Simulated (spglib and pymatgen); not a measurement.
**MnCoAs in Pnma**

Space group Pnma (No. 62); a = 6.135 Å, b = 3.623 Å, c = 6.961 Å, α = β = γ = 90.00°

| atom | site | symmetry | x | y | z |
|---|---|---|---|---|---|
| Mn | 4c | .m. | 0.0299 | 0.2500 | 0.3278 |
| Co | 4c | .m. | 0.1412 | 0.2500 | 0.9357 |
| As | 4c | .m. | 0.2379 | 0.7500 | 0.1251 |

Question: How many optical modes are there at Γ, of which symmetry, and which show in IR and Raman spectra?

Answer: Point group mmm, 12 atoms in the primitive cell, 36 modes. Γ = 6Ag + 3B1g + 6B2g + 3B3g + 3Au + 6B1u + 3B2u + 6B3u. Acoustic: B1u + B2u + B3u. IR active: 5B1u + 2B2u + 5B3u. Raman active: 6Ag + 3B1g + 6B2g + 3B3g. Silent: 3Au. (Labels as in phonopy's character tables, standard setting.)

Question: Can this crystal be polar, piezoelectric or chiral, and how many independent tensor components has it?

Answer: 
```
Property                                                                               Result
------------------------  -------------------------------------------------------------------
Point group                                                                               mmm
Centre of inversion                                                                       yes
Chiral (Sohncke) group                                                                     no
Spontaneous polarisation                                                            forbidden
Dielectric tensor                                       3 independent; non-zero ε11, ε22, ε33
Piezoelectric tensor                                                                 all zero
Elastic tensor            9 independent; non-zero C11, C12, C13, C22, C23, C33, C44, C55, C66
```

(Cartesian frame: a along x, b in the xy plane; Voigt indices.)

Coordinates from mp-1102618 of the Materials Project (computed, not measured). By spglib and pymatgen, symprec 0.01 Å.
